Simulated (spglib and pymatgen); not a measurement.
Space group Pm-3m (No. 221); a = b = c = 3.8134 Å, α = β = γ = 90.00°

```json
[
 {"atom": "Mn", "site": "3c", "symmetry": "4/mm.m", "x": "0.0000", "y": "0.5000", "z": "0.5000"},
 {"atom": "Sb", "site": "1a", "symmetry": "m-3m", "x": "0.0000", "y": "0.0000", "z": "0.0000"}
]
```

The cell is strained by -2 % along [111]; perpendicular directions and fractional coordinates are kept.

### Question
Which space group has the crystal after this change?

### Answer
Trigonal, point group -3m (order 12, from 48), Pearson symbol hR4. (No energy is implied.) Sites in one of the equivalent settings:

Space group R-3m, hexagonal axes (No. 166); a = 5.3929 Å, b = 5.3929 Å, c = 6.4729 Å, α = 90.00°, β = 90.00°, γ = 120.00°

```json
[
 {"atom": "Mn", "site": "9e", "symmetry": ".2/m", "x": "0.0000", "y": "0.5000", "z": "0.0000"},
 {"atom": "Sb", "site": "3a", "symmetry": "-3m", "x": "0.0000", "y": "0.0000", "z": "0.0000"}
]
```

Structure: Materials Project mp-1636, relaxed with DFT. By spglib and pymatgen, symprec 0.01 Å.
